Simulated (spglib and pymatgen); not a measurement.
**HfTi(PbO₃)₂ structure problem**

A powder of HfTi(PbO3)2 is tetragonal.

Simulated powder pattern, Mo Kα, λ = 0.71073 Å (kinematic, ideal powder, no thermal factors, no anomalous dispersion; the 18 strongest lines at most, above 1 %, up to 2θ = 45°):

```
2θ (°)  I/Imax (%)
------  ----------
8.62            13
14.01          100
14.31           48
17.30           12
19.42           13
20.28           29
24.21           24
24.73           46
28.23           17
28.84           10
31.08           10
32.19           11
32.33           11
35.01          8.7
37.40           12
38.00           12
38.35           12
43.76          7.9
```

Q: Index the lines and give the lattice centring and cell parameters.

A: Centring I, a = b = 5.7082 Å, c = 8.4262 Å, α = β = γ = 90.00°. Lines: 8.62° (101), 14.01° (112), 14.31° (200), 17.30° (202), 19.42° (004), 20.28° (220), 24.21° (204), 24.73° (312), 28.23° (224), 28.84° (400), 31.08° (116), 32.19° (332), 32.33° (420), 35.01° (404), 37.40° (316), 38.00° (424), 38.35° (512), 43.76° (532). The structure behind the pattern has space group I4mm (No. 107); the lines alone need not fix it.

Coordinates from mp-1224442 of the Materials Project (computed, not measured). Analysis: spglib and pymatgen, 0.01 Å.
